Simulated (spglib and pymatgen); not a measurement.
Al7CoCu2 structure problem

This cell was written in a non-standard basis with a shifted origin.

```cif
data_Al28Co4Cu8
_chemical_formula_sum 'Al28 Co4 Cu8'
_space_group_name_H-M_alt 'P 1'
_space_group_IT_number 1
_cell_length_a 6.24817
_cell_length_b 6.24817
_cell_length_c 17.06496
_cell_angle_alpha 68.522
_cell_angle_beta 68.522
_cell_angle_gamma 90.000
loop_
_space_group_symop_operation_xyz
  'x, y, z'
loop_
_atom_site_label
_atom_site_type_symbol
_atom_site_fract_x
_atom_site_fract_y
_atom_site_fract_z
_atom_site_occupancy
Al1 Al 0.27587 0.17892 0.13946 1
Al2 Al 0.89276 0.38777 0.13946 1
Al3 Al 0.44813 0.56003 0.17122 1
Al4 Al 0.09272 0.58773 0.93950 1
Al5 Al 0.06702 0.79581 0.13946 1
Al6 Al 0.68391 0.17892 0.63946 1
Al7 Al 0.89276 0.79581 0.63946 1
Al8 Al 0.71161 0.82351 0.90774 1
Al9 Al 0.17357 0.09807 0.78948 1
Al10 Al 0.67357 0.59807 0.28948 1
Al11 Al 0.98617 0.28547 0.28948 1
Al12 Al 0.26698 0.58773 0.43950 1
Al13 Al 0.88387 0.20462 0.93950 1
Al14 Al 0.98617 0.59807 0.78948 1
Al15 Al 0.68391 0.00466 0.13946 1
Al16 Al 0.48617 0.09807 0.28948 1
Al17 Al 0.26698 0.99577 0.93950 1
Al18 Al 0.48617 0.78547 0.78948 1
Al19 Al 0.44813 0.56003 0.67122 1
Al20 Al 0.17357 0.78547 0.28948 1
Al21 Al 0.71161 0.82351 0.40774 1
Al22 Al 0.47583 0.37888 0.93950 1
Al23 Al 0.88387 0.37888 0.43950 1
Al24 Al 0.06702 0.38777 0.63946 1
Al25 Al 0.67357 0.28547 0.78948 1
Al26 Al 0.27587 0.00466 0.63946 1
Al27 Al 0.47583 0.20462 0.43950 1
Al28 Al 0.09272 0.99577 0.43950 1
Co1 Co 0.28125 0.39315 0.33810 1
Co2 Co 0.28125 0.39315 0.83810 1
Co3 Co 0.87849 0.99039 0.74086 1
Co4 Co 0.87849 0.99039 0.24086 1
Cu1 Cu 0.85260 0.78184 0.03948 1
Cu2 Cu 0.30714 0.60170 0.03948 1
Cu3 Cu 0.48980 0.96450 0.03948 1
Cu4 Cu 0.66994 0.41904 0.03948 1
Cu5 Cu 0.66994 0.96450 0.53948 1
Cu6 Cu 0.85260 0.60170 0.53948 1
Cu7 Cu 0.48980 0.41904 0.53948 1
Cu8 Cu 0.30714 0.78184 0.53948 1
```

Find the space group, the conventional cell and the occupied Wyckoff positions.

Tetragonal, point group 4/mmm, Pearson symbol tP40; the primitive cell holds 40 atoms. Sites, in one of the equivalent choices of origin:

Space group P4/mnc (No. 128); a = 6.2482 Å, b = 6.2482 Å, c = 14.5991 Å, α = 90.00°, β = 90.00°, γ = 90.00°

| atom | site | symmetry | x | y | z |
|---|---|---|---|---|---|
| Al | 4e | 4.. | 0.0000 | 0.0000 | 0.1317 |
| Al | 8g | ..2 | 0.3437 | 0.1563 | 0.2500 |
| Al | 16i | 1 | 0.2040 | 0.4129 | 0.1000 |
| Co | 4e | 4.. | 0.0000 | 0.0000 | 0.2986 |
| Cu | 8h | m.. | 0.2727 | 0.0901 | 0.0000 |

Structure: Materials Project mp-17856, relaxed with DFT. Analysis: spglib and pymatgen, 0.01 Å.
